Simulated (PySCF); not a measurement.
Gas-phase reaction: 6 HBr + 2 N → 3 Br2 + 2 NH3

Energies from PySCF (xtb for GFN2), thermal terms from the rigid-rotor harmonic-oscillator model, ideal gas at 1 bar. 'Table' is the NASA 1993 thermochemical table (part measured, part estimated). † marks an energy on the PBE0/def2-TZVP geometry and frequencies; other levels use their own. MP2 freezes the core. 6-31G* has spherical d functions here. Open shells (unrestricted): N (multiplicity 4); the rest are closed-shell singlets. GFN2 has no spin-polarisation term. B3LYP is the form with VWN-RPA correlation. Br: all electrons, no relativistic terms. MP2 isn't extrapolated to the basis-set limit; its ΔH°(298 K) is -536.8 kJ in def2-SVP and -665.8 kJ in def2-TZVPP. The harmonic model lacks anharmonicity and excited electronic states, which grow with temperature; levels with a mode under 35 cm⁻¹ are left out.

```csv
level,"ΔH°(298 K), kJ",minus table,"ΔG°(1600 K), kJ"
table,-725.9,-,-92.9
B3LYP/6-31G*,-707.3,18.6,-69.4
GFN2-xTB,-1568.7,-842.8,-937.8
HF/6-31G*,-115.4,610.5,528.7
HF/def2-TZVP†,-155.9,570.0,482.3
MP2/def2-SVP†,-536.8,189.1,101.4
MP2/def2-TZVPP†,-665.8,60.1,-27.6
r2SCAN/def2-TZVP†,-698.0,27.9,-59.8
LDA/def2-TZVP†,-975.1,-249.2,-337.0
ωB97M-V/def2-TZVP†,-726.5,-0.6,-88.3
```
